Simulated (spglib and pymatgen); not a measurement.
Consider the following.

```
RbAlH4
1.0
    9.34242     0.00000     0.00000
    0.00000     5.81072     0.00000
    0.00000     0.00000     7.56195
Rb Al H
4 4 16
Direct
  0.18130   0.25000   0.65968
  0.81870   0.75000   0.34032
  0.31870   0.75000   0.15968
  0.68130   0.25000   0.84032
  0.06181   0.25000   0.18635
  0.93819   0.75000   0.81365
  0.43819   0.75000   0.68635
  0.56181   0.25000   0.31365
  0.08012   0.02397   0.31168
  0.91988   0.97603   0.68832
  0.41988   0.97603   0.81168
  0.58012   0.02397   0.18832
  0.58012   0.47603   0.18832
  0.41988   0.52397   0.81168
  0.91988   0.52397   0.68832
  0.08012   0.47603   0.31168
  0.18882   0.25000   0.04001
  0.81118   0.75000   0.95999
  0.31118   0.75000   0.54001
  0.68882   0.25000   0.45999
  0.40263   0.25000   0.39926
  0.59737   0.75000   0.60074
  0.09737   0.75000   0.89926
  0.90263   0.25000   0.10074
```

Question: Find the space group, the conventional cell and the occupied Wyckoff positions.

Answer: Orthorhombic, point group mmm, Pearson symbol oP24; the primitive cell holds 24 atoms. Sites, in one of the equivalent choices of origin:

Space group Pnma (No. 62); a = 9.3424 Å, b = 5.8107 Å, c = 7.5620 Å, α = 90.00°, β = 90.00°, γ = 90.00°

```csv
atom,site,symmetry,x,y,z
Rb,4c,.m.,0.1813,0.2500,0.6597
Al,4c,.m.,0.0618,0.2500,0.1863
H,8d,1,0.0801,0.0240,0.3117
H,4c,.m.,0.1888,0.2500,0.0400
H,4c,.m.,0.4026,0.2500,0.3993
```

The structure is the DFT-relaxed one (GGA, GGA+U or r2SCAN) of Materials Project entry mp-1209241. By spglib and pymatgen, symprec 0.01 Å.
